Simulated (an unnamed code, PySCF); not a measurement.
Dissociation curve of NaH, singlet.

- UHF/cc-pVDZ (unnamed code)
- RHF/cc-pVDZ (unnamed code)
- UKS-B3LYP = unnamed code with unrestricted B3LYP/cc-pVDZ
- RKS-B3LYP = unnamed code with restricted B3LYP/cc-pVDZ
- UKS-BLYP = unnamed code with unrestricted BLYP/cc-pVDZ
- RKS-BLYP = restricted BLYP/cc-pVDZ in the unnamed code
- UKS-PBE = unrestricted PBE/cc-pVDZ (unnamed code)
- RKS-PBE = restricted PBE/cc-pVDZ (unnamed code)
- UKS-B3LYP/6-31G* = unrestricted B3LYP/6-31G*, spherical d (PySCF)
- RKS-B3LYP/6-31G* = restricted B3LYP/6-31G*, spherical d (PySCF)
- UKS-B3LYP/3-21G = unrestricted B3LYP/3-21G run with PySCF
- RKS-B3LYP/3-21G = restricted B3LYP/3-21G (PySCF)
- UKS-BP86/6-31G* = unrestricted BP86/6-31G*, spherical d in PySCF
- RKS-BP86/6-31G* = restricted BP86/6-31G*, spherical d (PySCF 2.14.0)

Scanned distances (Å): 1.42, 1.51, 1.64, 1.68, 1.77, 1.83, 1.89, 1.94, 2.00, 2.08, 2.20, 2.39, 2.58, 2.86, 3.09, 3.48, 3.78, 4.14, 4.63, 5.17, 5.63, 6.59, 7.67.

Q: Where does the unrestricted solution first break spin symmetry (<S²> of 0.01 or more)?

A: UHF: between 2.20 and 2.39 Å; UKS-B3LYP: between 2.58 and 2.86 Å; UKS-BLYP: between 2.86 and 3.09 Å; UKS-PBE: between 2.86 and 3.09 Å; UKS-B3LYP/6-31G*: between 2.58 and 2.86 Å; UKS-B3LYP/3-21G: between 2.58 and 2.86 Å; UKS-BP86/6-31G*: between 2.86 and 3.09 Å.

| R / Å | <S²> UHF | E(RHF) − E(UHF) / kcal/mol | <S²> UKS-B3LYP | E(RKS-B3LYP) − E(UKS-B3LYP) / kcal/mol | <S²> UKS-BLYP | E(RKS-BLYP) − E(UKS-BLYP) / kcal/mol | <S²> UKS-PBE | E(RKS-PBE) − E(UKS-PBE) / kcal/mol | <S²> UKS-B3LYP/6-31G* | E(RKS-B3LYP/6-31G*) − E(UKS-B3LYP/6-31G*) / kcal/mol | <S²> UKS-B3LYP/3-21G | E(RKS-B3LYP/3-21G) − E(UKS-B3LYP/3-21G) / kcal/mol | <S²> UKS-BP86/6-31G* | E(RKS-BP86/6-31G*) − E(UKS-BP86/6-31G*) / kcal/mol |
|---|---|---|---|---|---|---|---|---|---|---|---|---|---|---|
| 1.42 | 0.00 | 0.0 | 0.00 | 0.0 | 0.00 | 0.0 | 0.00 | 0.0 | 0.00 | 0.0 | 0.00 | 0.0 | 0.00 | 0.0 |
| 1.51 | 0.00 | 0.0 | 0.00 | 0.0 | 0.00 | 0.0 | 0.00 | 0.0 | 0.00 | 0.0 | 0.00 | 0.0 | 0.00 | 0.0 |
| 1.64 | 0.00 | 0.0 | 0.00 | 0.0 | 0.00 | 0.0 | 0.00 | 0.0 | 0.00 | 0.0 | 0.00 | 0.0 | 0.00 | 0.0 |
| 1.68 | 0.00 | 0.0 | 0.00 | 0.0 | 0.00 | 0.0 | 0.00 | 0.0 | 0.00 | 0.0 | 0.00 | 0.0 | 0.00 | 0.0 |
| 1.77 | 0.00 | 0.0 | 0.00 | 0.0 | 0.00 | 0.0 | 0.00 | 0.0 | 0.00 | 0.0 | 0.00 | 0.0 | 0.00 | 0.0 |
| 1.83 | 0.00 | 0.0 | 0.00 | 0.0 | 0.00 | 0.0 | 0.00 | 0.0 | 0.00 | 0.0 | 0.00 | 0.0 | 0.00 | 0.0 |
| 1.89 | 0.00 | 0.0 | 0.00 | 0.0 | 0.00 | 0.0 | 0.00 | 0.0 | 0.00 | 0.0 | 0.00 | 0.0 | 0.00 | 0.0 |
| 1.94 | 0.00 | 0.0 | 0.00 | 0.0 | 0.00 | 0.0 | 0.00 | 0.0 | 0.00 | 0.0 | 0.00 | 0.0 | 0.00 | 0.0 |
| 2.00 | 0.00 | 0.0 | 0.00 | 0.0 | 0.00 | 0.0 | 0.00 | 0.0 | 0.00 | 0.0 | 0.00 | 0.0 | 0.00 | 0.0 |
| 2.08 | 0.00 | 0.0 | 0.00 | 0.0 | 0.00 | 0.0 | 0.00 | 0.0 | 0.00 | 0.0 | 0.00 | 0.0 | 0.00 | 0.0 |
| 2.20 | 0.00 | 0.0 | 0.00 | 0.0 | 0.00 | 0.0 | 0.00 | 0.0 | 0.00 | 0.0 | 0.00 | 0.0 | 0.00 | 0.0 |
| 2.39 | 0.25 | 0.5 | 0.00 | 0.0 | 0.00 | 0.0 | 0.00 | 0.0 | 0.00 | 0.0 | 0.00 | 0.0 | 0.00 | 0.0 |
| 2.58 | 0.50 | 2.5 | 0.00 | 0.0 | 0.00 | 0.0 | 0.00 | 0.0 | 0.00 | 0.0 | 0.00 | 0.0 | 0.00 | 0.0 |
| 2.86 | 0.72 | 7.5 | 0.12 | 0.1 | 0.00 | 0.0 | 0.00 | 0.0 | 0.13 | 0.1 | 0.11 | 0.1 | 0.00 | 0.0 |
| 3.09 | 0.82 | 12.7 | 0.31 | 1.0 | 0.20 | 0.3 | 0.21 | 0.3 | 0.33 | 1.1 | 0.32 | 1.0 | 0.16 | 0.3 |
| 3.48 | 0.92 | 22.1 | 0.53 | 3.7 | 0.44 | 1.9 | 0.46 | 2.1 | 0.55 | 4.1 | 0.56 | 4.1 | 0.42 | 1.8 |
| 3.78 | 0.95 | 29.2 | 0.64 | 6.2 | 0.56 | 3.5 | 0.59 | 3.9 | 0.67 | 6.9 | 0.69 | 7.1 | 0.56 | 3.6 |
| 4.14 | 0.98 | 37.3 | 0.74 | 9.3 | 0.66 | 5.5 | 0.71 | 6.2 | 0.77 | 10.4 | 0.79 | 10.7 | 0.68 | 5.9 |
| 4.63 | 0.99 | 47.0 | 0.83 | 13.2 | 0.75 | 8.0 | 0.82 | 9.3 | 0.86 | 14.8 | 0.88 | 15.5 | 0.79 | 8.8 |
| 5.17 | 1.00 | 56.0 | 0.90 | 16.7 | 0.81 | 10.2 | 0.99 | 12.4 | 0.93 | 18.9 | 0.96 | 20.0 | 0.86 | 11.6 |
| 5.63 | 1.00 | 62.4 | 0.94 | 19.2 | 0.84 | 11.6 | 1.00 | 14.8 | 0.98 | 21.8 | 0.99 | 23.4 | 0.90 | 13.4 |
| 6.59 | 1.00 | 72.3 | 1.00 | 23.0 | 0.88 | 13.5 | 1.00 | 17.9 | 1.00 | 26.2 | 1.00 | 28.2 | 1.00 | 16.0 |
| 7.67 | 1.00 | 81.6 | 1.00 | 26.2 | 0.90 | 15.2 | 1.00 | 20.2 | 1.00 | 28.6 | 1.00 | 30.8 | 1.00 | 17.5 |
